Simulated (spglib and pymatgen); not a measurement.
# GdCoSi₃ structure problem

```cif
data_Co2Gd2Si6
_chemical_formula_sum 'Gd2 Co2 Si6'
_space_group_name_H-M_alt 'I4mm'
_space_group_IT_number 107
_space_group_name_Hall 'I 4 -2'
_cell_length_a 4.07170
_cell_length_b 4.07170
_cell_length_c 9.63640
_cell_angle_alpha 90.000
_cell_angle_beta 90.000
_cell_angle_gamma 90.000
loop_
_atom_site_label
_atom_site_type_symbol
_atom_site_symmetry_multiplicity
_atom_site_Wyckoff_symbol
_atom_site_fract_x
_atom_site_fract_y
_atom_site_fract_z
_atom_site_occupancy
Gd1 Gd 2 a 0.00000 0.00000 0.00244 1
Co1 Co 2 a 0.00000 0.00000 0.66118 1
Si1 Si 2 a 0.00000 0.00000 0.42978 1
Si2 Si 4 b 0.00000 0.50000 0.26180 1
```

Problem. Compute the powder pattern for Co Kα radiation (λ = 1.79026 Å).

Solution. Simulated powder pattern, Co Kα, λ = 1.79026 Å (kinematic, ideal powder, no thermal factors, no anomalous dispersion; the 30 strongest lines at most, above 1 %, up to 2θ = 90°):

| 2θ (°) | I/Imax (%) | hkl |
|---|---|---|
| 21.41 | 23 | (002) |
| 27.62 | 66 | (101) |
| 36.23 | 57 | (110) |
| 41.58 | 100 | (103) |
| 42.47 | 91 | (112) |
| 43.62 | 15 | (004) |
| 52.17 | 53 | (200) |
| 57.02 | 8.3 | (202) |
| 57.96 | 8.8 | (114) |
| 60.04 | 17 | (211) |
| 61.84 | 22 | (105) |
| 67.74 | 2.8 | (006) |
| 68.82 | 46 | (213) |
| 70.29 | 15 | (204) |
| 76.90 | 17 | (220) |
| 79.31 | 20 | (116) |
| 80.93 | 3.2 | (222) |
| 83.52 | 3.6 | (301) |
| 85.11 | 19 | (215) |
| 86.69 | 6.2 | (107) |
| 88.09 | 9.9 | (310) |

Structure: Materials Project mp-1069379, relaxed with DFT. (spglib and pymatgen; tolerance 0.01 Å.)
